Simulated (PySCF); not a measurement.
Ligands exchanged one at a time, Al H-SiH3. Isolated molecules, 0 K electronic values unless said otherwise. Strings in code marks are SMILES.

The HOMO–LUMO gap from two functionals at the same geometries (B3LYP-D3(BJ)/def2-TZVP), both in PySCF: PBE-D3(BJ)/def2-TZVP and B3LYP-D3(BJ)/def2-TZVP. B3LYP has the VWN-RPA correlation part, as in Gaussian. 

| species | PBE-D3(BJ)/def2-TZVP (eV) | B3LYP-D3(BJ)/def2-TZVP (eV) |
|---|---|---|
| 0 of 3 H replaced by SiH3 (`[AlH3]`) | 4.78 | 6.43 |
| 1 of 3 H replaced by SiH3 (`[AlH2][SiH3]`) | 3.67 | 5.12 |
| 2 of 3 H replaced by SiH3 (`[SiH3][AlH][SiH3]`) | 3.13 | 4.51 |
| 3 of 3 H replaced by SiH3 (`[SiH3][Al]([SiH3])[SiH3]`) | 2.95 | 4.34 |

Over these rows, drawn at random from the members with no instability flagged (it was tested for open shells, ions and some series alone), PBE minus B3LYP-D3(BJ): mean -1.47 eV, from -1.65 eV to -1.38 eV.
